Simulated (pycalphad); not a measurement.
Computed with pycalphad from the COST 507 light-alloy database (1999), at 1 atm. The data set is of 1999 and partly superseded. Phase fractions are per mole of atoms.

Give the equilibrium state of Al-0.24Sn-23.31Zn (at.%) at 660 K.

fcc, fraction 0.985, with 0.01 Sn, 22.7 Zn at.%; liquid, fraction 0.015, with 15.2 Sn, 62.9 Zn at.%.

Give the equilibrium state of Al-0.24Sn-23.31Zn (at.%) at 460 K.

fcc, fraction 0.805, with <0.01 Sn, 5.1 Zn at.%; hcp (Zn), fraction 0.193, with 0.04 Sn, 99.42 Zn at.%; bct (Sn), fraction 0.002, with 98.8 Sn, 0.58 Zn at.%.
